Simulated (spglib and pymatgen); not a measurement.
A powder of Sr(AlTe2)2 is tetragonal.

Simulated powder pattern, Co Kα, λ = 1.79026 Å (kinematic, ideal powder, no thermal factors, no anomalous dispersion; the 18 strongest lines at most, above 1 %, up to 2θ = 90°):

```tsv
2θ (°)	I/Imax (%)
17.32	5.3
19.64	8.9
30.91	12
31.67	100
35.06	11
35.65	5.6
39.36	15
39.89	32
50.86	7.7
53.71	8.5
54.62	25
55.45	21
60.32	7.0
63.27	14
72.13	8.2
72.84	11
79.42	5.4
88.01	6.0
```

Problem. Assign Miller indices and find the cell.

Solution. Centring I, a = b = 8.406 Å, c = 6.719 Å, α = β = γ = 90.00°. Lines: 17.32° (110), 19.64° (101), 30.91° (002), 31.67° (211), 35.06° (220), 35.65° (112), 39.36° (310), 39.89° (202), 50.86° (312), 53.71° (330), 54.62° (411), 55.45° (213), 60.32° (402), 63.27° (332), 72.13° (521), 72.84° (413), 79.42° (600), 88.01° (541). The structure behind the pattern has space group I422 (No. 97); the lines alone need not fix it.

The structure is the DFT-relaxed one (GGA, GGA+U or r2SCAN) of Materials Project entry mp-37091. Worked out with spglib and pymatgen to 0.01 Å.
